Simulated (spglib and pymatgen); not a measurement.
Space group Cmc2₁ (No. 36); a = 4.355 Å, b = 16.216 Å, c = 11.564 Å, α = β = γ = 90.00°

```tsv
atom	site	symmetry	x	y	z
Cs	4a	m..	0.0000	0.2559	0.2521
Hg	4a	m..	0.0000	0.5493	0.2428
Sb	4a	m..	0.0000	0.0087	0.9893
Se	4a	m..	0.0000	0.6249	0.0418
Se	4a	m..	0.0000	0.6130	0.4548
Se	4a	m..	0.0000	0.0592	0.7690
```

Q: Treat the ions as point charges Cs +1, Hg +2, Sb +3, Se -2: what are the Madelung potentials and the lattice sum per formula unit?

A: Ewald energy -101.11 eV per CsHgSbSe3 (-9755 kJ/mol). Potentials: Cs (4a) -8.81 V, Hg (4a) -13.85 V, Sb (4a) -21.13 V, Se (4a at 0.000, 0.625, 0.042) 16.71 V, Se (4a at 0.000, 0.613, 0.455) 16.54 V, Se (4a at 0.000, 0.059, 0.769) 17.90 V (zero of potential: the cell average). This is the point-charge term alone, without repulsion, polarisation or covalency.

Coordinates from mp-1225936 of the Materials Project (computed, not measured). By spglib and pymatgen, symprec 0.01 Å.
